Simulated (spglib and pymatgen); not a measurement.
**YbNiB₄ structure problem**

Space group Pbam (No. 55); a = 5.878 Å, b = 11.403 Å, c = 3.371 Å, α = β = γ = 90.00°

```csv
atom,site,symmetry,x,y,z
Yb,4g,..m,0.1278,0.1503,0.0000
Ni,4g,..m,0.1355,0.4114,0.0000
B,4h,..m,0.4801,0.1906,0.5000
B,4h,..m,0.2821,0.3159,0.5000
B,4h,..m,0.3878,0.0473,0.5000
B,4h,..m,0.3605,0.4674,0.5000
```

Which reflections appear in the electron diffraction pattern down [210]?

one of each Friedel pair, out to 0.98 1/Å (kinematic intensities, thin crystal, no double diffraction; above 0.5 % of the strongest):

| hkl | g (1/Å) | d (Å) | I (%) |
|---|---|---|---|
| 1 -2 0 | 0.244 | 4.093 | 2.3 |
| 001 | 0.297 | 3.371 | 22 |
| 1 -2 1 | 0.384 | 2.602 | 7.5 |
| 1 -2 -1 | 0.384 | 2.602 | 7.5 |
| 002 | 0.593 | 1.685 | 100 |
| 1 -2 2 | 0.642 | 1.558 | 1.0 |
| 1 -2 -2 | 0.642 | 1.558 | 1.0 |
| 3 -6 1 | 0.791 | 1.265 | 2.9 |
| 3 -6 -1 | 0.791 | 1.265 | 2.9 |
| 003 | 0.890 | 1.124 | 9.4 |
| 1 -2 3 | 0.923 | 1.083 | 1.4 |
| 1 -2 -3 | 0.923 | 1.083 | 1.4 |
| 4 -8 0 | 0.977 | 1.023 | 0.5 |

Coordinates from mp-21181 of the Materials Project (computed, not measured). By spglib and pymatgen, symprec 0.01 Å.
